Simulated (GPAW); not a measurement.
# NaGeN (P6_3mc): refractive index against wavelength

The refractive index of NaGeN (P6_3mc) along x below the direct gap (1.66 eV on the mesh) is read from one computed spectrum, n = √(Re ε). x, y and z are the Cartesian axes of the input cell.

Cell: a, b, c = 3.105, 3.105, 10.522 Å (primitive vectors), 6 atoms.

Method: GPAW 26.7.0, PBE, RPA, k-mesh 12×12×6, local fields up to 30 eV, Lorentzian half width 0.1 eV.

Launch of the response step: `OMP_NUM_THREADS=1 python df.py`. The run took 2.8 min, its band step included, on 1 thread of Arm Neoverse V2 (shared host).

```
wavelength (nm)  photon energy E (eV)       n
           3000                 0.413  2.7589
           2000                 0.620  2.7736
           1550                 0.800       ?
           1310                 0.946  2.8108
           1064                 1.165  2.8470
```

In the single-oscillator model n² − 1 = E₀E_d/(E₀² − E²), so 1/(n² − 1) = E₀/E_d − E²/(E₀E_d) is linear in E².

Working, on the rows shown:

| x = E² (eV²) | y = 1/(n² − 1) |
| --- | --- |
| 0.170801 | 0.151251 |
| 0.384302 | 0.149413 |
| 0.895757 | 0.144915 |
| 1.35784 | 0.140738 |

Means: x̄ = 0.70218, ȳ = 0.14658. Σ(x − x̄)(y − ȳ) = -0.007535, Σ(x − x̄)² = 0.8508. Slope = -0.007535 / 0.8508 = -0.008857; intercept = ȳ − slope · x̄ = 0.1528. Turned back into n, the line misses the rows shown by at most 0.00043.

Q: Fill in the last column of the withheld row.

A: At x = 0.63984 the line gives y = 0.14713, that is 2.7922. The run gave 2.7918, so the interpolation is off by 0.00045, 0.5 % of the range in the table.

Refitted with all rows, the slope is -0.00886 and the intercept 0.15281. These give E₀ = √(intercept/−slope) = 4.15 eV and E_d = E₀/intercept = 27.2 eV; E₀ is 2.5 times the direct gap. The electronic limit at long wavelengths, without lattice vibrations, is n = √(1 + 1/intercept) = 2.747. Excitons are left out; PBE gaps are as a rule too small. The values come from a sum over the points of one k-mesh and carry its error, which grows as the direct gap shrinks. Spin-orbit coupling is left out.

[Logs are printed without paths, hosts, clocks, repeated set-up lines and the standing remarks that a program may print on its own settings, such as how far it seeks lower states.]
